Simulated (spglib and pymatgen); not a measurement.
**BiSbPt: one structure**

```cif
data_Bi4Pt4Sb4
_chemical_formula_sum 'Sb4 Bi4 Pt4'
_space_group_name_H-M_alt 'P213'
_space_group_IT_number 198
_space_group_name_Hall 'P 2ac 2ab 3'
_cell_length_a 6.63715
_cell_length_b 6.63715
_cell_length_c 6.63715
_cell_angle_alpha 90.000
_cell_angle_beta 90.000
_cell_angle_gamma 90.000
loop_
_atom_site_label
_atom_site_type_symbol
_atom_site_symmetry_multiplicity
_atom_site_Wyckoff_symbol
_atom_site_fract_x
_atom_site_fract_y
_atom_site_fract_z
_atom_site_occupancy
Sb1 Sb 4 a 0.37358 0.37358 0.37358 1
Bi1 Bi 4 a 0.62770 0.62770 0.62770 1
Pt1 Pt 4 a 0.99056 0.99056 0.99056 1
```

Question: List the strongest reflections for Co Kα radiation (λ = 1.79026 Å).

Answer: Simulated powder pattern, Co Kα, λ = 1.79026 Å (kinematic, ideal powder, no thermal factors, no anomalous dispersion; the 30 strongest lines at most, above 1 %, up to 2θ = 90°):

```json
[
 {"2θ (°)": "21.99", "I/Imax (%)": "4.4", "hkl": "(110)"},
 {"2θ (°)": "27.02", "I/Imax (%)": "16", "hkl": "(111)"},
 {"2θ (°)": "31.30", "I/Imax (%)": "37", "hkl": "(200)"},
 {"2θ (°)": "35.10", "I/Imax (%)": "99", "hkl": "(210)+(201)"},
 {"2θ (°)": "38.58", "I/Imax (%)": "69", "hkl": "(211)"},
 {"2θ (°)": "44.85", "I/Imax (%)": "31", "hkl": "(220)"},
 {"2θ (°)": "50.49", "I/Imax (%)": "2.2", "hkl": "(301)+(310)"},
 {"2θ (°)": "53.14", "I/Imax (%)": "100", "hkl": "(311)"},
 {"2θ (°)": "55.70", "I/Imax (%)": "13", "hkl": "(222)"},
 {"2θ (°)": "58.19", "I/Imax (%)": "20", "hkl": "(302)+(320)"},
 {"2θ (°)": "60.61", "I/Imax (%)": "40", "hkl": "(312)+(321)"},
 {"2θ (°)": "65.29", "I/Imax (%)": "2.7", "hkl": "(400)"},
 {"2θ (°)": "69.81", "I/Imax (%)": "3.0", "hkl": "(411)+(330)"},
 {"2θ (°)": "72.01", "I/Imax (%)": "2.3", "hkl": "(331)"},
 {"2θ (°)": "74.19", "I/Imax (%)": "16", "hkl": "(420)+(402)"},
 {"2θ (°)": "76.35", "I/Imax (%)": "22", "hkl": "(421)+(412)"},
 {"2θ (°)": "78.48", "I/Imax (%)": "9.3", "hkl": "(332)"},
 {"2θ (°)": "82.71", "I/Imax (%)": "11", "hkl": "(422)"},
 {"2θ (°)": "86.89", "I/Imax (%)": "4.2", "hkl": "(510)+(431)"},
 {"2θ (°)": "88.98", "I/Imax (%)": "33", "hkl": "(511)+(333)"}
]
```

Structure: Materials Project mp-1227441, relaxed with DFT. Analysis: spglib and pymatgen, 0.01 Å.
